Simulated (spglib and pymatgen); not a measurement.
# LiCa₂CuN₂ in P4₂/mnm

Space group P4₂/mnm (No. 136); a = b = 5.3035 Å, c = 6.6292 Å, α = β = γ = 90.00°

| atom | site | symmetry | x | y | z |
|---|---|---|---|---|---|
| Li | 2a | m.mm | 0.0000 | 0.0000 | 0.0000 |
| Ca | 4d | -4.. | 0.0000 | 0.5000 | 0.2500 |
| Cu | 2b | m.mm | 0.0000 | 0.0000 | 0.5000 |
| N | 4f | m.2m | 0.2518 | 0.2518 | 0.0000 |

Question: What layers does a cut along (100) meet, and what is the surface unit cell?

Answer: Surface mesh 5.304 Å × 6.629 Å, angle 90.0°, area 35.16 Å². The stacking repeats (up to a lateral shift) every 5.304 Å. Layers (atoms within 0.1 Å grouped), per mesh:

```csv
layer,height (Å),atoms,gap to next (Å)
1,0.00,Ca2 Cu Li,1.33
2,1.33,N2,1.33
3,2.65,Ca2 Cu Li,1.33
4,3.98,N2,1.33
```

The structure is the DFT-relaxed one (GGA, GGA+U or r2SCAN) of Materials Project entry mp-1222411. Worked out with spglib and pymatgen to 0.01 Å.
